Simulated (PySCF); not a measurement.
Gas-phase reaction: SnBr2 + H2 = SnH2 + Br2

Computed with PySCF and rigid-rotor harmonic-oscillator thermochemistry at 1 bar. † marks an energy on the PBE0/def2-TZVP geometry and frequencies. MP2 freezes the core. All species are closed-shell singlets. B3LYP is the form with VWN-RPA correlation. Sn: scalar-relativistic def2 core potential, no spin-orbit coupling. Br: all electrons, no relativistic terms. SnH2: computed as isolated molecules; such fragments, hydroxides, amides, oligomers or adducts are transient or little studied in the gas. MP2 isn't extrapolated to the basis-set limit; its ΔH°(298 K) is 408.3 kJ in def2-SVP and 416.1 kJ in def2-TZVPP. The harmonic model lacks anharmonicity and excited electronic states, which grow with temperature; levels with a mode under 35 cm⁻¹ are left out. Soft modes under 120 cm⁻¹ make the harmonic entropy rough for SnBr2.

| level | ΔE electronic, kJ | ΔH°(298 K), kJ | ΔS°(298 K), J/K | ΔG°(1800 K), kJ |
|---|---|---|---|---|
| B3LYP/def2-TZVP† | 392 | 386 | 15 | 369 |
| MP2/def2-SVP† | 414 | 408 | 15 | 392 |
| PBE0/def2-SVP† | 391 | 386 | 15 | 369 |
| ωB97M-V/def2-TZVP† | 391 | 386 | 15 | 369 |
| ωB97X-V/def2-TZVP† | 391 | 386 | 15 | 369 |
ΔH° is lowest at ωB97M-V/def2-TZVP† and highest at MP2/def2-SVP†. No reference value is set beside these.
